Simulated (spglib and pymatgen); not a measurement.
Here is the system:

```xyz
6
Lattice="4.0925 0.0000 0.0000 0.0000 4.0925 0.0000 0.0000 0.0000 7.6433" Properties=species:S:1:pos:R:3 pbc="T T T"
Pr     2.0463     0.0000     1.1920
Pr     0.0000     2.0463     6.4514
Br     2.0463     0.0000     4.9154
Br     0.0000     2.0463     2.7280
O      0.0000     0.0000     0.0000
O      2.0463     2.0463     0.0000
```

Q: Find the space group, the conventional cell and the occupied Wyckoff positions.

A: Tetragonal, point group 4/mmm, Pearson symbol tP6; the primitive cell holds 6 atoms. Sites, in one of the equivalent choices of origin:

Space group P4/nmm, origin choice 1 (No. 129); a = b = 4.0925 Å, c = 7.6433 Å, α = β = γ = 90.00°

| atom | site | symmetry | x | y | z |
|---|---|---|---|---|---|
| Pr | 2c | 4mm | 0.5000 | 0.0000 | 0.1559 |
| Br | 2c | 4mm | 0.0000 | 0.5000 | 0.3569 |
| O | 2a | -4m2 | 0.0000 | 0.0000 | 0.0000 |

The structure is the DFT-relaxed one (GGA, GGA+U or r2SCAN) of Materials Project entry mp-975666. By spglib and pymatgen, symprec 0.01 Å.
